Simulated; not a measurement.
# W2NO2 MXene bilayer (AB) in a perpendicular field, part 4 of 4

Aim: how the W2NO2 MXene bilayer (AB) screens a field along its normal, and what the field does to its bands. A positive field points along +c.

Plane-wave DFT, PBE-D3(BJ), built-in PAW.

So far. Step 11 (Relaxing in the field, field -0.1 V/Å): The dipole is -0.0601 e·Å. Step 12 (Response, atoms relaxed): The induced dipole is that of a conductor 12.49 Å thick.

## (13) The same run with other settings

This step: plane-wave DFT, PBE-D3(BJ), built-in PAW.

A run with a changed input: it repeats the earlier run at 0.1 V/Å with kpoints.mp_grid.shift to [0.5, 0.5, 0.0], scf.occupations.method from fermi_dirac to cold, scf.occupations.width from 0.05 to 0.001 and scf.n_extra_bands to 4.

Contents of input.yaml:

```yaml
crystal:
  lattice:
    - [3.1708921078, 0.0, 0.0]
    - [-1.5854460539, 2.746073118, 0.0]
    - [0.0, 0.0, 29.2520414274]
  atoms:
    - { symbol: O, position: [0.3333333333, 0.6666666667, 0.3076708346] }
    - { symbol: W, position: [0.6666666667, 0.3333333333, 0.3434258279] }
    - { symbol: "N", position: [0.0, 0.0, 0.3787918033] }
    - { symbol: W, position: [0.3333333333, 0.6666666667, 0.4142089463] }
    - { symbol: O, position: [0.6666666667, 0.3333333333, 0.4497752705] }
    - { symbol: O, position: [0.6666666667, 0.3333333333, 0.5502247295] }
    - { symbol: W, position: [0.0, 0.0, 0.5857910537] }
    - { symbol: "N", position: [0.3333333333, 0.6666666667, 0.6212081967] }
    - { symbol: W, position: [0.6666666667, 0.3333333333, 0.6565741721] }
    - { symbol: O, position: [0.0, 0.0, 0.6923291654] }
kpoints:
  mp_grid: { grid: [18, 18, 1], shift: [0.5, 0.5, 0.0] }
  band_path:
    path: [[0, 0, 0], [0.5, 0, 0], [0.33333333, 0.33333333, 0], [0, 0, 0]]
    npoints: 16
hamiltonian:
  xc: pbe
  dispersion: d3bj
scf:
  occupations: { method: cold, width: 0.001 }
  convergence: { dr2_threshold: 1.0e-10 }
  n_extra_bands: 4
efield:
  axis: 3
  dipole_correction: true
  ramp_position: 0.9439
  ramp_width: 0.1121
  amplitude: 0.1
output:
  write_potential: true
  write_density: true
  volumetric_format: npy
```

Command:

```sh
> dft run input.yaml --threads 4 --pin off --max-ram 12288MiB --backend cpu --events-out ev --progress --plain --runs-dir out
```

Numbers of over 12 decimals in the logs are rounded to 6 here.

Output:

```text
Warning: crystal.symmetry: narrowed to the stabiliser of the k-point mesh — unitary ops 6 → 2; excluded 4 operations that carry a point of the 18×18×1 mesh (shift [0.5, 0.5, 0]) off the mesh (the run samples exactly the mesh kpoints.mp_grid names, as under crystal.symmetry.detect: false, and its converged state has the mesh's symmetry, not the crystal's; ε∞, the Born charges and the force constants of a linear response (`dielectric:` by the response, `phonons.method: dfpt`) are averaged over those of the crystal's operations that the state keeps within a tolerance, where `mesh_tensors`, `unaveraged_element` or `gamma_mean_max_change_ev_ang2` stands beside them; [rest of the remark cut]
[...]
Crystal: 10 atoms, lattice volume = 254.712 Å³
Basis set: ecut = 420 eV, 4957 PW (Γ)
Bands: 49, of which v1, the nominal top of the filled ones, is band 45 counted from 1 (44 counted from 0)
Symmetry: 2 space group operations
k-points: 90 of 324 (time reversal used)
[...]
SCF iter   1: F=—  HF=-44588.005665 eV  |F-HF|=—  |Δ(HF+E_count)|=         —  Δρ=1.13e-1  dr2=3.62e1  ethr=3.10e-3  p=0.062 e·Å  D=4.41e-2 V/Å  ΔV_dip=-1.29 eV  dr2_dipole=4.57e-4  V_vac-E_F(+/−)=6.75/5.52 eV  ⟨swp⟩=8.3  Hψ=23728  notcnv=0
[...]
SCF iter  27: F=-44578.606742 eV  HF=-44578.606742 eV  |F-HF|=2.18e-11  |Δ(HF+E_count)|=  1.46e-11  S|Δr|=  9.82e-10  Δρ=2.49e-8  dr2=1.61e-11  ethr=1.00e-12  p=0.059 e·Å  D=4.19e-2 V/Å  ΔV_dip=-1.22 eV  dr2_dipole=5.26e-12  V_vac-E_F(+/−)=6.14/4.83 eV  ⟨swp⟩=1.8  Hψ=9624  notcnv=0
SCF 1 converged in 27 iterations: F = -44578.606742 eV  dr2 = 1.61e-11
[...]
SCF converged after 27 iterations
Stability not checked: this state was not tested for a lower state beside it, because cold or Methfessel-Paxton smearing, or corrected tetrahedra, fill the levels in a way that the test cannot read (fill_not_monotonic; see scf.lower_state_search)
Free energy (F): -44578.606742 eV
F+E_penalty+E_count: -44578.606743 eV  (lagrangian_ev)
[...]
Internal energy: -44578.606742 eV  (E = F + TS)
E sigma→0 (E₀):  -44578.606742 eV
Fermi energy:    4.150395 eV
Smearing:        width narrowed from 1.00e-3 eV (input) to 6.60e-4 eV after iteration 20, whose occupations did not sum to the number of electrons (Fermi level in a gap)
Step filling:    the computed levels leave a gap of 0.0045 eV = 6.8 smearing widths at the electron count; against every level under it full and every level over it empty, smearing changes F+E_penalty+E_count by +6.62e-10 meV and its σ→0 estimate by -1.76e-8 meV
Dipole field:    D = 0.041853 V/Å  (p = 0.058913 e·Å, saw-weighted, corrected)
Work function:   not extracted (applied field tilts the vacuum); planar V_es + V_field profile in the machine report
[...]
--- Band table (eV; the first three rows and the last of 90) ---
  k-point 0: bands = [... 41 lower, 1.5403, 1.5586, 1.5807, 3.3680, 3.3826, 5.2751, 5.2791, 5.2996]
  k-point 1: bands = [... 41 lower, 1.8118, 1.9500, 1.9735, 3.3656, 3.3771, 5.3655, 5.3704, 5.4227]
  k-point 2: bands = [... 41 lower, 1.9491, 2.3697, 2.3851, 3.4897, 3.5099, 5.5232, 5.5407, 5.5589]
  k-point 89: bands = [... 41 lower, 1.8388, 4.0311, 4.0317, 4.2534, 4.2598, 5.4590, 5.4736, 5.7648]
```

It took 2.5 min on 4 threads of Arm Neoverse N1, shared host; peak memory 1.4 GiB; 10 min of CPU time.

This step gave:

```
dipole along the normal : 0.05891 e·Å
```

Deep bands are left out, so band numbers here count from the lowest band kept and differ from the log's. Electronic bands along the path, in eV, zero at the Fermi level; # counts the bands kept:

```tsv
point	#19	#20	#21	#22	#23	#24	#25
Γ	-2.79	-2.79	-0.76	-0.75	1.10	1.10	1.10
halfway	-1.13	-1.12	-0.23	-0.18	1.38	1.40	1.90
M	-0.10	-0.10	0.10	0.10	1.28	1.30	1.62
halfway	-0.41	-0.39	-0.36	-0.33	1.50	1.50	1.91
K	-1.03	-0.95	-0.87	-0.87	1.83	1.85	1.85
halfway	-1.33	-1.18	0.12	0.13	1.58	1.63	1.68
Γ	-2.79	-2.79	-0.76	-0.75	1.10	1.10	1.10
```

```tsv
quantity	this run	earlier run	difference
dipole along the normal (e·Å)	0.05891	0.05876	1.5e-4
```

The dipole moves by under 0.5 % or 5e-5 e·Å. The run took 27 SCF cycles against 12.

Of the bands kept, 2 cross the Fermi level on this path.

## (14) A changed input

An input spoilt on purpose, to show how the run answers: it repeats the earlier run at 0.1 V/Å with efield.ramp_width from 0.1121 to 0.9, and scf.max_iter set to 50.

Edit input.yaml of step 13 so:

```diff
@@ -17,3 +17,3 @@
 kpoints:
-  mp_grid: { grid: [18, 18, 1], shift: [0.5, 0.5, 0.0] }
+  mp_grid: { grid: [18, 18, 1] }
   band_path:
@@ -25,5 +25,5 @@
 scf:
-  occupations: { method: cold, width: 0.001 }
+  occupations: { method: fermi_dirac, width: 0.05 }
   convergence: { dr2_threshold: 1.0e-10 }
-  n_extra_bands: 4
+  max_iter: 50
 efield:
@@ -32,3 +32,3 @@
   ramp_position: 0.9439
-  ramp_width: 0.1121
+  ramp_width: 0.9
   amplitude: 0.1
```

Output:

```text
Engine: dft, aarch64-unknown-linux-gnu
Pseudopotentials: kind: paw
Pseudopotential: O, paw, valence charge 6, recommended cutoff 420 eV (normal), O.paw
Pseudopotential: W, paw, valence charge 14, recommended cutoff 420 eV (normal), W.paw
Pseudopotential: N, paw, valence charge 5, recommended cutoff 420 eV (normal), N.paw
Functional definition: PBE
  parameter kappa = 0.804
  parameter beta = 0.066725
  exchange = pbe_x(kappa = kappa, mu = beta*pi^2/3)
  correlation = pbe_c(beta = beta)
Crystal: 10 atoms, lattice volume = 254.712 Å³
Basis set: ecut = 420 eV, 4957 PW (Γ)
Bands: 55, of which v1, the nominal top of the filled ones, is band 45 counted from 1 (44 counted from 0)
Symmetry: 6 space group operations
k-points: 37 of 324 (time reversal used)
Non-local potential: O, projectors of the file, l = 0: 2, l = 1: 2, l = 2: 1
Non-local potential: W, projectors of the file, l = 0: 3, l = 1: 2, l = 2: 2, l = 3: 1
Non-local potential: N, projectors of the file, l = 0: 2, l = 1: 2, l = 2: 1
PAW form: soft (Blöchl's): semilocal exchange-correlation on the pseudo side does not see the compensation charge
PAW one-centre angular grid: O, 110 points (default); XC on 64 Gauss nodes
PAW one-centre angular grid: W, 590 points (default); XC on 64 Gauss nodes
PAW one-centre angular grid: N, 110 points (default); XC on 64 Gauss nodes
Initial density: superposition of atomic densities (neutral atoms: chi_scale 0, normalization atom, screened)
Initial wavefunctions: pseudopotential atomic-orbital guess
Functional: x = pbe(κ = 0.804, μ = 0.219515), c = pbe(β = 0.066725)
Error: efield: ion 0 (O) at fractional coordinate 0.3077 along the field axis lies inside the sawtooth ramp with 2 of the planes that the density is read on at each end, [0.9339, 0.8539] — the ramp must sit in vacuum (an ion there feels the fictitious reversed slope); set or move the ramp (efield.ramp_position / ramp_width) or move the geometry
```

Wall time 0.36 s (4 threads); peak memory 0.42 GiB.

The run ended with an error.

The program's message: “Error: efield: ion 0 (O) at fractional coordinate 0.3077 along the field axis lies inside the sawtooth ramp with 2 of the planes that the density is read on at each end, [0.9339, 0.8539] — the ramp mu …”

The fault put into the input: a ramp so wide that it reaches the atoms.

## (15) Results

| Quantity | Value |
| --- | --- |
| gap without field | none |
| work function, upper face | 5.54 eV |
| equivalent conductor thickness, atoms held | 12.2 Å |
| equivalent conductor thickness, atoms relaxed | 12.5 Å |

In words: The induced dipole equals that of a perfect conductor 12.21 Å thick, while the outer atoms lie 11.25 Å apart. Letting the atoms follow the field adds 0.27 Å to the equivalent conductor thickness: the ionic part of the response. There is no gap over 0.03 eV, with or without the field. The first relaxation ran with spin and lost its moment, and the later runs have none; other magnetic states were not tried. Spin-orbit coupling is left out, which matters for the bands of elements this heavy. The MXene's terminations sit over the metal atoms of its far layer; the site over carbon or nitrogen, which some compounds prefer, was not run.

[Logs are printed without paths, hosts, clocks, repeated set-up lines and the standing remarks that a program may print on its own settings, such as how far it seeks lower states.]

[Hosts, paths, dates, database ids (printed as entryN), source tags and the programs' standing remarks are cut or masked in the printed files.]

[Maps of the electrostatic potential energy from the program leave out the sawtooth potential of an applied field or a dipole correction, so their vacuum need not be flat; planar profiles and work functions include it.]
